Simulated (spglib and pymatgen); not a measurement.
Space group P3m1 (No. 156); a = 3.815 Å, b = 3.815 Å, c = 6.606 Å, α = 90.00°, β = 90.00°, γ = 120.00°

```json
[
 {"atom": "Hf", "site": "1b", "symmetry": "3m.", "x": "0.3333", "y": "0.6667", "z": "0.0299"},
 {"atom": "Te", "site": "1a", "symmetry": "3m.", "x": "0.0000", "y": "0.0000", "z": "0.7474"},
 {"atom": "S", "site": "1c", "symmetry": "3m.", "x": "0.6667", "y": "0.3333", "z": "0.2227"}
]
```

In a 2×2×2 supercell of the conventional cell, repeated periodically, the S atom at (0.6667, 0.3333, 0.2227) of the first cell is removed; no atom relaxes.

Problem. Which space group has the crystal after this change?

Solution. Trigonal, point group 3m (order 6, from 6), Pearson symbol hP23. Geometry alone; nothing is said of energy. Sites in one of the equivalent settings:

Space group P3m1 (No. 156); a = b = 7.6308 Å, c = 13.2122 Å, α = β = 90.00°, γ = 120.00°

| atom | site | symmetry | x | y | z |
|---|---|---|---|---|---|
| Hf | 3d | .m. | 0.3333 | 0.1667 | 0.0149 |
| Hf | 3d | .m. | 0.3333 | 0.1667 | 0.5149 |
| Hf | 1b | 3m. | 0.3333 | 0.6667 | 0.0149 |
| Hf | 1b | 3m. | 0.3333 | 0.6667 | 0.5149 |
| Te | 3d | .m. | 0.1667 | 0.3333 | 0.3737 |
| Te | 3d | .m. | 0.1667 | 0.3333 | 0.8737 |
| Te | 1c | 3m. | 0.6667 | 0.3333 | 0.3737 |
| Te | 1c | 3m. | 0.6667 | 0.3333 | 0.8737 |
| S | 1a | 3m. | 0.0000 | 0.0000 | 0.6114 |
| S | 3d | .m. | 0.5000 | 0.5000 | 0.1114 |
| S | 3d | .m. | 0.5000 | 0.5000 | 0.6114 |

Coordinates from mp-1224272 of the Materials Project (computed, not measured). By spglib and pymatgen, symprec 0.01 Å.
